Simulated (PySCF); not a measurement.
Zero-point energy (kcal/mol) of eight boron compounds: PBE-D3(BJ) beside B3LYP-D3(BJ), computed with PySCF for isolated molecules in the bases named; differences from unrounded values. The eight are the first of their class met in an unordered collection, after screening for sound electronic states; none was chosen by its value. Each level has its own optimised geometry.

```json
[
 {"molecule": "C3H5BO, SMILES OB1C=CC1", "basis": "def2-SVP", "B3LYP-D3(BJ)": "48.54", "PBE-D3(BJ)": "47.24", "difference": "-1.30"},
 {"molecule": "C₂H₆BNO, SMILES NB1CCO1", "basis": "def2-SVP", "B3LYP-D3(BJ)": "56.38", "PBE-D3(BJ)": "54.92", "difference": "-1.46"},
 {"molecule": "C4H10BN, SMILES C[C@@H]1B(CC1)N", "basis": "def2-SVP", "B3LYP-D3(BJ)": "88.06", "PBE-D3(BJ)": "85.89", "difference": "-2.18"},
 {"molecule": "C2H2BFO2, SMILES O=C1COB1F", "basis": "def2-SVP", "B3LYP-D3(BJ)": "29.78", "PBE-D3(BJ)": "28.84", "difference": "-0.94"},
 {"molecule": "C₃H₇BO₂, SMILES CB(C)OC=O", "basis": "def2-SVP", "B3LYP-D3(BJ)": "63.44", "PBE-D3(BJ)": "61.71", "difference": "-1.73"},
 {"molecule": "C₂H₃BF₂O, SMILES C=C(F)B(O)F", "basis": "def2-SVP", "B3LYP-D3(BJ)": "35.75", "PBE-D3(BJ)": "34.74", "difference": "-1.01"},
 {"molecule": "C2H5BFNO, SMILES [C@@H]1(COB1N)F", "basis": "def2-SVP", "B3LYP-D3(BJ)": "51.88", "PBE-D3(BJ)": "50.44", "difference": "-1.44"},
 {"molecule": "B(F)(Me)2(NH3) (C2H9BFN), SMILES CB(C)F.N (of its parts, which are bonded in the computed structure), neutral, multiplicity 1", "basis": "def2-SVP", "B3LYP-D3(BJ)": "74.93", "PBE-D3(BJ)": "73.12", "difference": "-1.81"}
]
```

PBE-D3(BJ) lies below B3LYP-D3(BJ) in 8 and above it in 0 of the eight; the mean signed difference is -1.48 and the largest -2.18 kcal/mol.
